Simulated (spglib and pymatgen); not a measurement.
Space group R-3, hexagonal axes (No. 148); a = b = 5.4839 Å, c = 13.9699 Å, α = β = 90.00°, γ = 120.00°

| atom | site | symmetry | x | y | z |
|---|---|---|---|---|---|
| Fe | 3b | -3. | 0.0000 | 0.0000 | 0.5000 |
| Sn | 3a | -3. | 0.0000 | 0.0000 | 0.0000 |
| F | 18f | 1 | 0.0543 | 0.3216 | 0.0828 |

**Question.** List the strongest reflections for Fe Kα radiation (λ = 1.93735 Å).

**Answer.** Simulated powder pattern, Fe Kα, λ = 1.93735 Å (kinematic, ideal powder, no thermal factors, no anomalous dispersion; the 30 strongest lines at most, above 1 %, up to 2θ = 90°):

```
2θ (°)  d (Å)  I/Imax (%)                     hkl
------  -----  ----------  ----------------------
24.01   4.657         4.4                  (0003)
24.88   4.496          14              (1 0 -1 1)
28.56   3.927         100              (0 1 -1 2)
40.28   2.814          24              (1 0 -1 4)
41.38   2.742          14              (1 1 -2 0)
47.44   2.408         1.9              (0 1 -1 5)
48.41   2.363          13  (2 -1 -1 3)+(1 1 -2 3)
48.89   2.341         1.8              (0 2 -2 1)
51.04   2.248         7.6              (2 0 -2 2)
59.11   1.964          18              (0 2 -2 4)
64.74   1.809         1.1              (2 0 -2 5)
65.92   1.780         2.4  (3 -1 -2 1)+(2 1 -3 1)
66.16   1.775          24  (2 -1 -1 6)+(1 1 -2 6)
67.72   1.739          15  (3 -2 -1 2)+(1 2 -3 2)
72.46   1.639         4.5              (0 1 -1 8)
74.71   1.597          10  (3 -1 -2 4)+(2 1 -3 4)
75.45   1.583         9.4              (3 0 -3 0)
79.80   1.510         1.9  (3 -2 -1 5)+(1 2 -3 5)
80.52   1.499         1.1   (0 3 -3 3)+(3 0 -3 3)
87.03   1.407         5.9              (2 0 -2 8)
89.91   1.371         2.9              (2 2 -4 0)
```

Coordinates from mp-19883 of the Materials Project (computed, not measured). By spglib and pymatgen, symprec 0.01 Å.
